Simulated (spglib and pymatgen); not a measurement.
Simulated powder pattern, Cu Kα, λ = 1.54184 Å (kinematic, ideal powder, no thermal factors, no anomalous dispersion; the 14 strongest lines at most, above 1 %, up to 2θ = 90°):

| 2θ (°) | I/Imax (%) |
|---|---|
| 9.03 | 13 |
| 28.06 | 40 |
| 28.84 | 15 |
| 30.94 | 100 |
| 31.52 | 40 |
| 36.09 | 40 |
| 37.89 | 14 |
| 43.25 | 17 |
| 46.27 | 20 |
| 46.37 | 9.9 |
| 47.35 | 11 |
| 50.09 | 11 |
| 55.77 | 19 |
| 57.15 | 11 |

Task: Which structure gives this pattern?
A. BaY2ZnO5, Pnma (No. 62), a = 12.4635 Å, b = 5.7716 Å, c = 7.1714 Å, α = β = γ = 90.00°
B. BaHo2ZnO5, Pnma (No. 62), a = 12.4001 Å, b = 5.7419 Å, c = 7.1228 Å, α = β = γ = 90.00°
C. BaTb2ZnO5, Pnma (No. 62), a = 12.4944 Å, b = 5.7811 Å, c = 7.1789 Å, α = β = γ = 90.00°
D. Ba5Yb8Zn4O21, I4/m (No. 87), a = b = 13.8452 Å, c = 5.6760 Å, α = β = γ = 90.00°

Result: D, Ba5Yb8Zn4O21, I4/m (No. 87), a = b = 13.8452 Å, c = 5.6760 Å, α = β = γ = 90.00°

Other candidates: BaHo2ZnO5, DFT-relaxed, Materials Project mp-6501; BaTb2ZnO5, DFT-relaxed, Materials Project mp-18084; BaY2ZnO5, DFT-relaxed, Materials Project mp-6121.

Structure: Materials Project mp-18204, relaxed with DFT. By spglib and pymatgen, symprec 0.01 Å.
